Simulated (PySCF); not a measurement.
Octachlorotrisilane, SMILES Cl[Si]([Si](Cl)(Cl)Cl)(Cl)[Si](Cl)(Cl)Cl, PBE0/def2-SVP optimised geometry.

```
11

Cl     1.36    -0.97     0.00
Si    -0.69    -0.97     0.00
Cl    -1.36     0.97     0.00
Cl    -1.37    -1.93     1.67
Si    -1.47    -2.05    -1.92
Cl    -3.53    -2.06    -1.86
Cl    -0.75    -3.99    -1.90
Si    -0.82    -1.07    -3.95
Cl     1.23    -1.02    -4.04
Cl    -1.55    -2.16    -5.52
Cl    -1.54     0.84    -4.04
```

Density from PBE0/def2-TZVP in PySCF 2.14.0 at that geometry.

Minimum of the electron density along straight lines between bonded atoms, close to the bond critical point (lines longer than 1.1 times the sum of covalent radii, or with two minima, are not listed):

```csv
bond,length / Å,ρ at the minimum / e bohr⁻³,∇²ρ there / e bohr⁻⁵,position (fraction from the first atom)
Cl1–Si2,2.050,0.102,0.21,0.64
Si2–Cl3,2.051,0.102,0.21,0.36
Si2–Cl4,2.048,0.103,0.22,0.36
Si2–Si5,2.342,0.099,-0.18,0.52
Si5–Cl6,2.062,0.099,0.21,0.36
Si5–Cl7,2.062,0.099,0.21,0.36
Si5–Si8,2.342,0.099,-0.18,0.48
Si8–Cl9,2.051,0.102,0.21,0.36
Si8–Cl10,2.048,0.103,0.22,0.36
Si8–Cl11,2.050,0.102,0.21,0.36
```
